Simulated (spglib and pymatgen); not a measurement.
# YbBPt2 structure problem

```
CELL_PARAMETERS angstrom
      5.47073     0.00000     0.00000
     -2.73536     4.73779     0.00000
      0.00000     0.00000     7.55231
ATOMIC_POSITIONS crystal
  Yb 0.50000 0.00000 0.50000
  Yb 0.50000 0.50000 0.83333
  Yb 0.00000 0.50000 0.16667
  B  0.50000 0.00000 0.00000
  B  0.50000 0.50000 0.33333
  B  0.00000 0.50000 0.66667
  Pt 0.85234 0.70468 0.50000
  Pt 0.14766 0.85234 0.83333
  Pt 0.29532 0.14766 0.16667
  Pt 0.14766 0.29532 0.50000
  Pt 0.85234 0.14766 0.83333
  Pt 0.70468 0.85234 0.16667
```

### Question
Give it as an XYZ file.

### Answer

```xyz
12
Lattice="5.4707 0.0000 0.0000 -2.7354 4.7378 0.0000 0.0000 0.0000 7.5523" Properties=species:S:1:pos:R:3 pbc="T T T"
Yb     2.7354     0.0000     3.7762
Yb     1.3677     2.3689     6.2936
Yb    -1.3677     2.3689     1.2587
B      2.7354     0.0000     0.0000
B      1.3677     2.3689     2.5174
B     -1.3677     2.3689     5.0349
Pt     2.7354     3.3386     3.7762
Pt    -1.5237     4.0382     6.2936
Pt     1.2117     0.6996     1.2587
Pt     0.0000     1.3992     3.7762
Pt     4.2590     0.6996     6.2936
Pt     1.5237     4.0382     1.2587
```

Coordinates from mp-1095422 of the Materials Project (computed, not measured). Analysis: spglib and pymatgen, 0.01 Å.
